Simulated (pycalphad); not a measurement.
An equivalent pycalphad script:

```python
from pycalphad import Database, equilibrium, calculate, variables as v
import numpy as np
db = Database('COST507.tdb')
comps = ['MG', 'Y', 'VA']
phases = ['BCC_A2', 'HCP_A3', 'LIQUID', 'MG24Y5', 'MG2Y', 'MGY_GAMMA']
eq = equilibrium(db, comps, phases, {v.X('Y'): 0.0025, v.T: np.arange(1650, 349, -50), v.P: 101325, v.N: 1}, output=['HM', 'SM'])
```

All values are pycalphad results on the COST 507 light-alloy database (1999) (1 atm), not direct measurements. No gas phase is included, though pure Mg would boil below 1650 K. The data set is of 1999 and partly superseded. Amounts are mole fractions of atoms. Kinetics are ignored, which matters at the lower temperatures.

Results at three of the temperatures:

```
T = 1500.00 K, P = 101325 Pa, N = 1 mol of atoms
G = -89143 J/mol, H = 45925 J/mol, S = 90.05 J/(mol K)  (SER reference)
chemical potentials (J/mol): Mg -88847, Y -207260
phase             fraction      x(Mg)       x(Y)
LIQUID              1.0000     0.9975     0.0025
```

```
T = 900.00 K, P = 101325 Pa, N = 1 mol of atoms
G = -40109 J/mol, H = 16955 J/mol, S = 63.40 J/(mol K)  (SER reference)
chemical potentials (J/mol): Mg -39922, Y -114851
phase             fraction      x(Mg)       x(Y)
HCP_A3              1.0000     0.9975     0.0025
```

```
T = 650.00 K, P = 101325 Pa, N = 1 mol of atoms
G = -25439 J/mol, H = 9398 J/mol, S = 53.60 J/(mol K)  (SER reference)
chemical potentials (J/mol): Mg -25288, Y -85850
phase             fraction      x(Mg)       x(Y)
HCP_A3              1.0000     0.9975     0.0025
```

Changes of the phase set, refined by bisection:

```json
[
 {"T (K)": "921.2", "phases above": "LIQUID", "phases below": "HCP_A3 + LIQUID"},
 {"T (K)": "914.9", "phases above": "HCP_A3 + LIQUID", "phases below": "HCP_A3"},
 {"T (K)": "424.5", "phases above": "HCP_A3", "phases below": "HCP_A3 + MG24Y5"}
]
```

Database names, with the compositions (at.%) that they take in these runs: MG24Y5: Mg 84 Y 16. HCP_A3 is hcp.
